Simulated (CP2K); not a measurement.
CP2K run on a (100) slab of Li3N (cut from a parent of space group no. 191; 8 atoms in the cell): self-consistent single point.

Level of theory: PBE, GPW, DZVP-MOLOPT-PBE-GTH basis, GTH-PBE potentials (POTENTIAL_UZH) (CP2K).

The change in words: vacuum of 6 angstrom (first run: 14 Å); SURFACE_DIPOLE_CORRECTION: default → T. Reference geometry:
```yaml
crystal:
  lattice:
    - [3.63175, 0.00000, 0.00000]
    - [0.00000, 3.85065, 0.00000]
    - [0.00000, 0.00000, 19.24192]
  atoms:
    - { symbol: Li, position: [0.00000, 0.00000, 0.36379] }
    - { symbol: Li, position: [0.00000, 0.00000, 0.47276] }
    - { symbol: Li, position: [0.50000, 0.50000, 0.41828] }
    - { symbol: N, position: [0.50000, 0.00000, 0.41828] }
    - { symbol: Li, position: [0.50000, 0.00000, 0.52724] }
    - { symbol: Li, position: [0.50000, 0.00000, 0.63621] }
    - { symbol: Li, position: [0.00000, 0.50000, 0.58173] }
    - { symbol: N, position: [0.00000, 0.00000, 0.58173] }
```

Reference input (self-consistent single point, DFT PBE, GPW, DZVP-MOLOPT-PBE-GTH basis, GTH-PBE potentials (POTENTIAL_UZH)): CUTOFF = 400 Ry; REL_CUTOFF = 50 Ry; SMEAR/METHOD = FERMI_DIRAC; ELECTRONIC_TEMPERATURE = 116.05 K; KPOINTS/SCHEME = MONKHORST-PACK 3 3 1; XC_FUNCTIONAL = PBE; Li/BASIS_SET = DZVP-MOLOPT-PBE-GTH-q3; Li/POTENTIAL = GTH-PBE-q3; N/BASIS_SET = DZVP-MOLOPT-PBE-GTH-q5; N/POTENTIAL = GTH-PBE-q5; METHOD = GPW; EPS_DEFAULT = 1e-10. This run's input differs from it in these lines:

```diff
@@ -11,2 +11,4 @@
     POTENTIAL_FILE_NAME POTENTIAL_UZH
+    SURFACE_DIPOLE_CORRECTION T
+    SURF_DIP_DIR Z
     &QS
@@ -63,3 +65,3 @@
     &CELL
-      ABC 3.63175000 3.85065000 19.24191700
+      ABC 3.63175000 3.85065000 11.24192200
       ALPHA_BETA_GAMMA 90.00000000 90.00000000 90.00000000
@@ -68,10 +70,10 @@
     &COORD
-      Li       0.00000000     0.00000000     6.99999774
-      Li       0.00000000     0.00000000     9.09680868
-      Li       1.81587500     1.92532500     8.04841283
-      N        1.81587500     0.00000000     8.04841283
-      Li       1.81587500     0.00000000    10.14520453
-      Li       1.81587500     0.00000000    12.24191926
-      Li       0.00000000     1.92532500    11.19360038
-      N        0.00000000     0.00000000    11.19360038
+      Li       0.00000000     0.00000000     2.99999682
+      Li       0.00000000     0.00000000     5.09680639
+      Li       1.81587500     1.92532500     4.04841847
+      N        1.81587500     0.00000000     4.04841847
+      Li       1.81587500     0.00000000     6.14520555
+      Li       1.81587500     0.00000000     8.24192518
+      Li       0.00000000     1.92532500     7.19360471
+      N        0.00000000     0.00000000     7.19360471
     &END COORD
```

The program printed (abridged):

```
 SCF WAVEFUNCTION OPTIMIZATION

  Step     Update method      Time    Convergence         Total energy    Change

 *******************************************************************************
 *   ___                                                                       *
 *  /   \                                                                      *
 * [ABORT]                                                                     *
 *  \___/       Dipole correction needs more vacuum space above the surface    *
 *    |                                                                        *
   [... lines left out ...]
 * / \                                                    surface_dipole.F:207 *
 *******************************************************************************

 ===== Routine Calling Stack =====

            9 calc_dipsurf_potential
            8 qs_ks_build_kohn_sham_matrix
            7 rebuild_ks_matrix
            6 qs_ks_update_qs_env
            5 scf_env_do_scf_inner_loop
            4 scf_env_do_scf
            3 qs_energies
            2 qs_forces
            1 CP2K
Abort(1) on node 0 (rank 0 in comm 0): application called MPI_Abort(MPI_COMM_WORLD, 1) - process 0
```

The program stopped with an error. 

The starting cell has typed, rounded lattice constants, without a prior relaxation at this level. The slab is cut from that crystal, and its faces are unrelaxed. Its lattice was rescaled by up to half a per cent. Values carry the incompleteness of an atom-centred basis.
